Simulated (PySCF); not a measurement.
Gas-phase reaction: SiCl₃ + 2 O = SiOCl₂ + ClO

Method: PySCF energies plus ideal-gas RRHO corrections (1 bar). † marks an energy on the PBE0/def2-TZVP geometry and frequencies; other levels use their own. Open shells (unrestricted): SiCl₃ (multiplicity 2), O (multiplicity 3, electronic degeneracy 9), ClO (multiplicity 2, electronic degeneracy 4); the rest are closed-shell singlets. Spin-orbit splitting is ignored; it lowers the true energy and changes the entropy of O, ClO. B3LYP is the form with VWN-RPA correlation. SiOCl₂: computed as isolated molecules; such fragments, hydroxides, amides, oligomers or adducts are transient or little studied in the gas. The harmonic model lacks anharmonicity and excited electronic states, which grow with temperature; levels with a mode under 35 cm⁻¹ are left out.

| level | ΔE electronic, kJ | ΔH°(298 K), kJ | ΔS°(298 K), J/K | ΔG°(1400 K), kJ |
|---|---|---|---|---|
| B3LYP/def2-TZVP† | -535 | -529 | -115 | -355 |
| BLYP/def2-TZVP† | -597 | -591 | -115 | -417 |
| PBE/def2-SVP | -571 | -565 | -114 | -393 |
| r2SCAN/def2-TZVP† | -537 | -530 | -115 | -357 |
| LDA/def2-TZVP† | -757 | -751 | -115 | -577 |
| ωB97M-V/def2-TZVP† | -535 | -528 | -115 | -355 |
| ωB97X-V/def2-TZVP† | -530 | -523 | -115 | -350 |
ΔH° is lowest at LDA/def2-TZVP† and highest at ωB97X-V/def2-TZVP†. No reference value is set beside these.
